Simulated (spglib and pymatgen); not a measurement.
Ba$_{3}$Au$_{2}$ structure problem

```cif
data_Au18Ba27
_chemical_formula_sum 'Ba27 Au18'
_space_group_name_H-M_alt 'R-3 :H'
_space_group_IT_number 148
_space_group_name_Hall '-R 3'
_cell_length_a 10.11832
_cell_length_b 10.11832
_cell_length_c 19.64885
_cell_angle_alpha 90.000
_cell_angle_beta 90.000
_cell_angle_gamma 120.000
loop_
_atom_site_label
_atom_site_type_symbol
_atom_site_symmetry_multiplicity
_atom_site_Wyckoff_symbol
_atom_site_fract_x
_atom_site_fract_y
_atom_site_fract_z
_atom_site_occupancy
Ba1 Ba 3 a 0.00000 0.00000 0.00000 1
Ba2 Ba 6 c 0.00000 0.00000 0.19681 1
Ba3 Ba 18 f 0.07372 0.40219 0.07491 1
Au1 Au 18 f 0.35449 0.06901 0.23857 1
```

### Question
Which lines does a powder of this crystal give with Cu Kα radiation (λ = 1.54184 Å)?

### Answer
Simulated powder pattern, Cu Kα, λ = 1.54184 Å (kinematic, ideal powder, no thermal factors, no anomalous dispersion; the 30 strongest lines at most, above 1 %, up to 2θ = 90°):

| 2θ (°) | I/Imax (%) | hkl |
|---|---|---|
| 11.06 | 33 | (1 0 -1 1) |
| 17.53 | 29 | (1 1 -2 0) |
| 22.20 | 16 | (2 -1 -1 3)+(1 1 -2 3) |
| 24.83 | 12 | (0 1 -1 5) |
| 27.23 | 48 | (0006) |
| 27.31 | 27 | (3 -1 -2 1)+(2 1 -3 1) |
| 28.44 | 100 | (3 -2 -1 2)+(1 2 -3 2) |
| 30.56 | 14 | (2 0 -2 5) |
| 30.61 | 95 | (3 0 -3 0) |
| 32.57 | 94 | (2 -1 -1 6)+(1 1 -2 6) |
| 32.61 | 71 | (2 1 -3 4)+(3 -1 -2 4) |
| 35.45 | 13 | (3 -2 -1 5)+(1 2 -3 5) |
| 37.28 | 20 | (1 3 -4 1)+(4 -3 -1 1) |
| 38.15 | 18 | (3 1 -4 2)+(4 -1 -3 2) |
| 41.42 | 23 | (3 0 -3 6)+(0 3 -3 6) |
| 41.45 | 19 | (1 3 -4 4)+(4 -3 -1 4) |
| 43.80 | 15 | (3 1 -4 5)+(4 -1 -3 5) |
| 45.30 | 16 | (2 2 -4 6)+(4 -2 -2 6) |
| 46.00 | 22 | (1 2 -3 8)+(3 -2 -1 8) |
| 46.09 | 18 | (5 -3 -2 2)+(2 3 -5 2) |
| 48.96 | 10 | (5 -2 -3 4)+(3 2 -5 4) |
| 55.70 | 11 | (6 -4 -2 1)+(2 4 -6 1) |
| 56.34 | 23 | (6 -2 -4 2)+(6 -3 -3 3) |
| 58.85 | 17 | (2 4 -6 4)+(6 -4 -2 4) |
| 59.32 | 18 | (2 -1 -1 12)+(1 1 -2 12) |
| 59.41 | 15 | (5 -3 -2 8)+(2 3 -5 8) |
| 59.48 | 14 | (6 -5 -1 2)+(1 5 -6 2) |
| 60.60 | 16 | (1 3 -4 10)+(4 -3 -1 10) |
| 61.91 | 13 | (5 1 -6 4)+(6 -1 -5 4) |
| 63.61 | 12 | (4 0 -4 10) |

Coordinates from mp-1104164 of the Materials Project (computed, not measured). (spglib and pymatgen; tolerance 0.01 Å.)
